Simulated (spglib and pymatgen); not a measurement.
Space group F-43m (No. 216); a = b = c = 7.5779 Å, α = β = γ = 90.00°

```tsv
atom	site	symmetry	x	y	z
Zr	4a	-43m	0.0000	0.0000	0.0000
Hf	4d	-43m	0.7500	0.7500	0.7500
Mo	16e	.3m	0.3750	0.3750	0.3750
```

The cell is strained by -3 % along [010]; perpendicular directions and fractional coordinates are kept.

Q: Give the symmetry of the changed crystal and its independent sites.

A: Tetragonal, point group -42m (order 8, from 24), Pearson symbol tI12. (No energy is implied.) Sites in one of the equivalent settings:

Space group I-4m2 (No. 119); a = 5.358 Å, b = 5.358 Å, c = 7.351 Å, α = 90.00°, β = 90.00°, γ = 90.00°

| atom | site | symmetry | x | y | z |
|---|---|---|---|---|---|
| Zr | 2a | -4m2 | 0.0000 | 0.0000 | 0.0000 |
| Hf | 2d | -4m2 | 0.5000 | 0.0000 | 0.2500 |
| Mo | 8i | .m. | 0.0000 | 0.2500 | 0.3750 |

Structure: Materials Project mp-1224193, relaxed with DFT. Worked out with spglib and pymatgen to 0.01 Å.
